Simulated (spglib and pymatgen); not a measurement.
Space group P4/mbm (No. 127); a = 8.092 Å, b = 8.092 Å, c = 3.953 Å, α = 90.00°, β = 90.00°, γ = 90.00°

```
atom  site  symmetry       x       y       z
----  ----  --------  ------  ------  ------
Pr      4h      m.2m  0.1739  0.3261  0.5000
In      2a     4/m..  0.0000  0.0000  0.0000
Au      4g      m.2m  0.3740  0.1260  0.0000
```

Task: List all atoms of the conventional cell.

Result: 10 atoms, in fractional coordinates:

```json
[
 {"atom": "Pr", "x": "0.1739", "y": "0.3261", "z": "0.5000"},
 {"atom": "Pr", "x": "0.3261", "y": "0.8261", "z": "0.5000"},
 {"atom": "Pr", "x": "0.6739", "y": "0.1739", "z": "0.5000"},
 {"atom": "Pr", "x": "0.8261", "y": "0.6739", "z": "0.5000"},
 {"atom": "In", "x": "0.0000", "y": "0.0000", "z": "0.0000"},
 {"atom": "In", "x": "0.5000", "y": "0.5000", "z": "0.0000"},
 {"atom": "Au", "x": "0.1260", "y": "0.6260", "z": "0.0000"},
 {"atom": "Au", "x": "0.3740", "y": "0.1260", "z": "0.0000"},
 {"atom": "Au", "x": "0.6260", "y": "0.8740", "z": "0.0000"},
 {"atom": "Au", "x": "0.8740", "y": "0.3740", "z": "0.0000"}
]
```

The structure is the DFT-relaxed one (GGA, GGA+U or r2SCAN) of Materials Project entry mp-1205890. Analysis: spglib and pymatgen, 0.01 Å.
